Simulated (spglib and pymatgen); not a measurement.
**DyRu3C in Pm-3m**

Space group Pm-3m (No. 221); a = 4.1347 Å, b = 4.1347 Å, c = 4.1347 Å, α = 90.00°, β = 90.00°, γ = 90.00°

```
atom  site  symmetry       x       y       z
----  ----  --------  ------  ------  ------
Dy      1b      m-3m  0.5000  0.5000  0.5000
Ru      3d    4/mm.m  0.0000  0.0000  0.5000
C       1a      m-3m  0.0000  0.0000  0.0000
```

**Question.** Decompose the zone-centre vibrations into irreducible representations and say which are IR or Raman active.

**Answer.** Point group m-3m, 5 atoms in the primitive cell, 15 modes. Γ = 4T1u + T2u. Acoustic: T1u. IR active: 3T1u. Raman active: none. Silent: T2u. (Labels as in phonopy's character tables, standard setting.)

**Question.** Can this crystal be polar, piezoelectric or chiral, and how many independent tensor components has it?

**Answer.** 
* **Point group**: m-3m
* **Centre of inversion**: yes
* **Chiral (Sohncke) group**: no
* **Spontaneous polarisation**: forbidden
* **Dielectric tensor**: 1 independent; non-zero ε11, ε22, ε33
* **Piezoelectric tensor**: all zero
* **Elastic tensor**: 3 independent; non-zero C11, C12, C13, C22, C23, C33, C44, C55, C66

(Cartesian frame: a along x, b in the xy plane; Voigt indices.)

Structure: Materials Project mp-1206121, relaxed with DFT. By spglib and pymatgen, symprec 0.01 Å.
